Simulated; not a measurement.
Output of an unnamed-code run (abridged):

```
WARN dft: RAYON_NUM_THREADS=1 ignored (pool sized by the plan → 1); use --threads N
scf.n_bands auto-derived: 57 (N_el = 93.0; filled up to band 47; 56 by the electrons, moments and atoms)
Pseudopotentials: kind: paw
Pseudopotential: La, paw, valence charge 11
Pseudopotential: In, paw, valence charge 13
Pseudopotential: Ir, paw, valence charge 17
Crystal: 7 atoms, lattice volume = 172.832 Å³
Basis set: ecut = 420 eV, 3329 PW (Γ)
Bands: 57, of which v1, the nominal top of the filled ones, is band 47 counted from 1 (46 counted from 0)
Symmetry: 16 space group operations
Space group: P4/mmm (ITA 123), of the structure as read, at distance tolerance 5.6e-5 Å
k-points: 12 of 75
PAW frozen core: La, regenerated for the run's functional, and the local potential with it
PAW frozen core: In, regenerated for the run's functional, and the local potential with it
PAW frozen core: Ir, regenerated for the run's functional, and the local potential with it
Initial density: superposition of atomic densities (chi_scale 0.1, normalization cell, long waves kept (reshape's long-wave potential 0.11 eV rms))
Initial wavefunctions: pseudopotential atomic-orbital guess
Eigensolver: davidson
Functional: x = slater, c = lda
SCF iter   1: F=—  HF=-45043.335003 eV  |F-HF|=—  |Δ(HF+E_count)|=         —  Δρ=3.85e-1  dr2=6.80e2  ethr=3.10e-3  ⟨swp⟩=5.8  Hψ=2309  notcnv=0
all-band conjugate gradients solve this SCF's bands
preconditioner: auto → Kerker (q_TF=auto, 2.461 Å⁻¹)
SCF iter   2: F=—  HF=-45033.918309 eV  |F-HF|=—  |Δ(HF+E_count)|=    9.42e0  Δρ=1.45e-1  dr2=9.49e1  ethr=3.10e-3  ⟨swp⟩=4.1  Hψ=1521  notcnv=0  defer=1
SCF iter   3: F=—  HF=-45031.832868 eV  |F-HF|=—  |Δ(HF+E_count)|=    2.09e0  Δρ=9.18e-2  dr2=3.23e1  ethr=3.10e-3  ⟨swp⟩=3.2  Hψ=1114  notcnv=0
SCF iter   4: F=—  HF=-45030.855737 eV  |F-HF|=—  |Δ(HF+E_count)|=   9.77e-1  Δρ=4.94e-2  dr2=1.05e1  ethr=3.10e-3  ⟨swp⟩=2.9  Hψ=890  notcnv=0
SCF iter   5: F=—  HF=-45030.293284 eV  |F-HF|=—  |Δ(HF+E_count)|=   5.62e-1  Δρ=2.74e-2  dr2=2.31e0  ethr=3.10e-3  ⟨swp⟩=3.1  Hψ=930  notcnv=0
SCF iter   6: F=—  HF=-45030.094210 eV  |F-HF|=—  |Δ(HF+E_count)|=   1.99e-1  Δρ=1.31e-2  dr2=4.91e-1  ethr=2.49e-3  ⟨swp⟩=2.7  Hψ=819  notcnv=0
SCF iter   7: F=—  HF=-45030.043756 eV  |F-HF|=—  |Δ(HF+E_count)|=   5.05e-2  Δρ=8.07e-3  dr2=2.19e-1  ethr=5.28e-4  ⟨swp⟩=2.3  Hψ=776  notcnv=0
SCF iter   8: F=—  HF=-45030.023699 eV  |F-HF|=—  |Δ(HF+E_count)|=   2.01e-2  Δρ=5.81e-3  dr2=1.06e-1  ethr=2.35e-4  ⟨swp⟩=2.0  Hψ=782  notcnv=0
SCF iter   9: F=—  HF=-45030.013424 eV  |F-HF|=—  |Δ(HF+E_count)|=   1.03e-2  Δρ=4.30e-3  dr2=5.58e-2  ethr=1.14e-4  ⟨swp⟩=2.2  Hψ=787  notcnv=0
SCF iter  10: F=—  HF=-45030.002973 eV  |F-HF|=—  |Δ(HF+E_count)|=   1.05e-2  Δρ=2.10e-3  dr2=1.28e-2  ethr=6.00e-5  ⟨swp⟩=2.8  Hψ=1384  notcnv=0
SCF iter  11: F=—  HF=-45029.999789 eV  |F-HF|=—  |Δ(HF+E_count)|=   3.18e-3  Δρ=2.81e-4  dr2=1.08e-4  ethr=1.38e-5  ⟨swp⟩=2.9  Hψ=1366  notcnv=0
SCF iter  12: F=—  HF=-45029.999749 eV  |F-HF|=—  |Δ(HF+E_count)|=   3.96e-5  Δρ=1.07e-4  dr2=2.77e-5  ethr=1.16e-7  ⟨swp⟩=2.0  Hψ=1232  notcnv=0
SCF iter  13: F=—  HF=-45029.999731 eV  |F-HF|=—  |Δ(HF+E_count)|=   1.79e-5  Δρ=2.11e-5  dr2=1.00e-6  ethr=2.98e-8  ⟨swp⟩=2.2  Hψ=1223  notcnv=0
SCF iter  14: F=-45029.999731 eV  HF=-45029.999731 eV  |F-HF|=3.45e-8  |Δ(HF+E_count)|=   2.25e-7  Δρ=4.65e-6  dr2=7.74e-8  ethr=1.08e-10  ⟨swp⟩=6.9  Hψ=3906  notcnv=0
SCF 1 converged in 14 iterations: F = -45029.999731 eV  dr2 = 7.74e-8
SCF converged after 14 iterations
Free energy (F): -45029.999731 eV
Harris-Foulkes:  -45029.999731 eV  (|F-HF|=3.45e-8)
Internal energy: -45029.808720 eV  (E = F + TS)
E sigma→0 (E₀):  -45029.904226 eV
Entropy (-TS):   -0.191011 eV (-27.287 meV/atom)
Fermi energy:    11.833394 eV
--- Per-component energies (eV) ---
  E_band       = -343.388368
  E_kinetic    = 1825.033826
  E_local      = -7696.458396  (includes V_loc(G=0)·N_el)
  E_nonlocal   = 1936.519015
  E_hartree    = 3098.893676
  E_xc         = -1084.705498
  E_vxc        = -858.547141  (∫ρ·V_xc dr)
  E_paw        = -34579.063452  (= ΣΔE_a)
  E_vpaw       = -1747.717416  (= ΣTr[D̂ρ^β])
  E_aug_tail   = 0.000703  (compensation charges beyond the density's cutoff)
  E_ewald      = -8532.184775
  E_core_change = 2.156182  (= ΣΔE_core)
  E_smearing   = -0.191011  (= −TS)
  E_closure    = -0.000000  (closes the sum)
  Σ components = -45029.999731   (vs F -45029.999731, Δ=0.00e0)
--- Forces (eV/Å), atoms counted from 1 ---
  atom   1  La    -0.00000000    -0.00000000     0.00000000
  atom   2  In    -0.00000000     0.00000000    -0.04780122
  atom   3  In     0.00000000     0.00000000     0.04780122
  atom   4  In     0.00000000     0.00000000    -0.04780122
  atom   5  In     0.00000000     0.00000000     0.04780122
  atom   6  In    -0.00000000    -0.00000000    -0.00000000
  atom   7  Ir     0.00000000     0.00000000     0.00000000
  max |Σ_I F_I| component: 8.67e-19 eV/Å
--- Stress (GPa, compression-positive) ---
       -5.288194       0.000000      -0.000000
        0.000000      -5.288194       0.000000
       -0.000000       0.000000      -5.804903
  P = ⅓ Tr σ = -5.4604 GPa (-54.604 kbar)
  The stress holds the Pulay correction. Without it, at fixed plane waves, as pw.x and ABINIT print it: P = -5.4788 GPa
--- Band table (eV; the first three rows and the last of 12) ---
  k-point 0: bands = ["-79.8315", "-36.6052", "-36.6052", "-36.5548", "-20.7998", "-4.6354", "-4.5428", "-4.5428", "-2.8139", "-2.7447", "-2.6876", "-2.6850", "-2.6770", "-2.6226", "-2.6226", "-2.6012", "-2.6012", "-2.5733", "-2.4832", "-2.4832", [...]
  k-point 1: bands = ["-79.8315", "-36.6052", "-36.6052", "-36.5548", "-20.7998", "-4.6429", "-4.5410", "-4.5410", "-2.7896", "-2.7352", "-2.7117", "-2.7117", "-2.6966", "-2.6648", "-2.6564", "-2.6034", "-2.5222", "-2.5222", "-2.4765", "-2.4705", [...]
  k-point 2: bands = ["-79.8315", "-36.6054", "-36.6052", "-36.5547", "-20.7983", "-4.6356", "-4.5970", "-4.5625", "-2.7879", "-2.6971", "-2.6906", "-2.6546", "-2.6442", "-2.6111", "-2.6083", "-2.6069", "-2.5996", "-2.5463", "-2.5258", "-2.4910", [...]
  k-point 11: bands = ["-79.8315", "-36.6056", "-36.6056", "-36.5544", "-20.7927", "-4.6437", "-4.6329", "-4.6256", "-2.7428", "-2.7238", "-2.6836", "-2.6376", "-2.5759", "-2.5754", "-2.5546", "-2.5453", "-2.5375", "-2.5265", "-2.5176", "-2.5138", [...]
```

The structure:

```xyz
7
Lattice="4.7461 0.0000 0.0000 0.0000 4.7461 0.0000 0.0000 0.0000 7.6727" Properties=species:S:1:pos:R:3 pbc="T T T"
La     0.0000     0.0000     0.0000
In     2.3731     0.0000     5.3162
In     2.3731     0.0000     2.3565
In     0.0000     2.3731     5.3162
In     0.0000     2.3731     2.3565
In     2.3731     2.3731     0.0000
Ir     0.0000     0.0000     3.8364
```

**Question.** Write an input that gives this output.

**Answer.** Other spellings and defaults could give the same log, and not every line can be read from it. The input that was run (DFT, LDA (PW92), plane waves, PAW files made with PBE):

Input for a build of the unnamed code from before 0.2:
```yaml
# LaIn5Ir
crystal:
  lattice:
    - [4.74610000, 0.00000000, 0.00000000]
    - [0.00000000, 4.74610000, 0.00000000]
    - [0.00000000, 0.00000000, 7.67272800]
  atoms:
    - { symbol: La, position: [0.00000000, 0.00000000, 0.00000000] }
    - { symbol: In, position: [0.50000000, 0.00000000, 0.69287000] }
    - { symbol: In, position: [0.50000000, 0.00000000, 0.30713000] }
    - { symbol: In, position: [0.00000000, 0.50000000, 0.69287000] }
    - { symbol: In, position: [0.00000000, 0.50000000, 0.30713000] }
    - { symbol: In, position: [0.50000000, 0.50000000, 0.00000000] }
    - { symbol: Ir, position: [0.00000000, 0.00000000, 0.50000000] }
basis:
  ecutwfc: 420.0
kpoints:
  mp_grid: { grid: [5, 5, 3] }
hamiltonian:
  xc: lda
  pseudopotentials: { paw: { folder: ./paw }, kind: paw }
scf:
  occupations: { method: fermi_dirac, width: 0.136 }
output:
  forces: true
  eigenvalues: true
  stress: true
```

The starting cell comes from a database of computed structures (which also holds hypothetical and non-ambient phases and stackings), without a prior relaxation at this level. Its lattice was rescaled by a random factor within 2.5 % of one. Spin-orbit coupling is off. Spin polarisation is off. With a pressure of about -5 GPa the cell is away from its equilibrium volume at this level. The unnamed code's pressure includes its estimate of the finite-basis (Pulay) stress.

The unnamed code is an electronic-structure program.
